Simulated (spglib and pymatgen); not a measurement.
Simulated powder pattern, Cu Kα, λ = 1.54184 Å (kinematic, ideal powder, no thermal factors, no anomalous dispersion; the 14 strongest lines at most, above 1 %, up to 2θ = 90°):

```csv
2θ (°),I/Imax (%)
13.60,18
30.78,100
32.39,66
41.60,18
41.66,11
46.47,31
53.69,22
56.78,39
64.12,17
64.16,6.6
67.82,8.8
76.31,6.9
77.18,11
82.80,7.7
```

Question: Which structure gives this pattern?
A. Sr2GdRuO6, P2₁/c (No. 14), a = 5.7837 Å, b = 5.8566 Å, c = 10.0029 Å, α = γ = 90.00°, β = 124.86°
B. Sr8RuRh3O16, I-4 (No. 82), a = b = 5.5274 Å, c = 26.0518 Å, α = β = γ = 90.00°
C. Sr3CoRuO6, R-3c, hexagonal axes (No. 167), a = b = 9.7436 Å, c = 11.1657 Å, α = β = 90.00°, γ = 120.00°
D. Sr3HoRhO6, R-3c, hexagonal axes (No. 167), a = b = 9.8731 Å, c = 11.4047 Å, α = β = 90.00°, γ = 120.00°

Answer: B, Sr8RuRh3O16, I-4 (No. 82), a = b = 5.5274 Å, c = 26.0518 Å, α = β = γ = 90.00°

Other candidates: Sr2GdRuO6, DFT-relaxed, Materials Project mp-16796; Sr3HoRhO6, DFT-relaxed, Materials Project mp-18652; Sr3CoRuO6, DFT-relaxed, Materials Project mp-1191382.

Coordinates from mp-1218503 of the Materials Project (computed, not measured). By spglib and pymatgen, symprec 0.01 Å.
